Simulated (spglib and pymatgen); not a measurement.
This cell was written in a non-standard basis with a shifted origin.

```xyz
7
Lattice="2.5516 8.1106 0.7943 -6.4853 -2.4836 0.2889 3.0514 -10.2191 2.7372" Properties=species:S:1:pos:R:3 pbc="T T T"
Ag    -0.7329     5.2372     0.8241
Ga     0.1549    -1.9000     1.9941
Se     1.3863     6.8736     0.8330
Se     1.9374    -0.2213     2.0955
Se     0.6508    -4.2662     1.5926
Se     0.0789     2.7165     0.4291
Sn    -2.0087     1.1819     0.4269
```

Q: Determine the space group and list the independent atoms.

A: Tetragonal, point group -4, Pearson symbol tI14; the primitive cell holds 7 atoms. Sites, in one of the equivalent choices of origin:

Space group I-4 (No. 82); a = b = 6.0383 Å, c = 10.9690 Å, α = β = γ = 90.00°

```tsv
atom	site	symmetry	x	y	z
Ga	2b	-4..	0.0000	0.0000	0.5000
Ag	2d	-4..	0.5000	0.0000	0.2500
Sn	2c	-4..	0.0000	0.5000	0.2500
Se	8g	1	0.2439	0.2564	0.3907
```

Coordinates from mp-1224848 of the Materials Project (computed, not measured). Analysis: spglib and pymatgen, 0.01 Å.
